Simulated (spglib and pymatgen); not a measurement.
Simulated powder pattern, Co Kα, λ = 1.79026 Å (kinematic, ideal powder, no thermal factors, no anomalous dispersion; the 14 strongest lines at most, above 1 %, up to 2θ = 90°):

| 2θ (°) | I/Imax (%) |
|---|---|
| 35.01 | 100 |
| 43.23 | 15 |
| 50.35 | 45 |
| 62.80 | 38 |
| 73.97 | 26 |
| 84.53 | 17 |
| 89.72 | 4.7 |

Problem. To which candidate does the pattern belong?
A) KRbMnF6, F-43m (No. 216), a = b = c = 8.5441 Å, α = β = γ = 90.00°
B) Rb2MnCuF6, Fm-3m (No. 225), a = b = c = 8.4173 Å, α = β = γ = 90.00°
C) Rb2TlCuF6, Fm-3m (No. 225), a = b = c = 8.8303 Å, α = β = γ = 90.00°
D) Rb2MnAgF6, Fm-3m (No. 225), a = b = c = 8.7738 Å, α = β = γ = 90.00°

Solution. B, Rb2MnCuF6, Fm-3m (No. 225), a = b = c = 8.4173 Å, α = β = γ = 90.00°

Other candidates: Rb2TlCuF6, DFT-relaxed, Materials Project mp-1113791; Rb2MnAgF6, DFT-relaxed, Materials Project mp-1110606; KRbMnF6, DFT-relaxed, Materials Project mp-1223322.

Coordinates from mp-1113808 of the Materials Project (computed, not measured). Analysis: spglib and pymatgen, 0.01 Å.
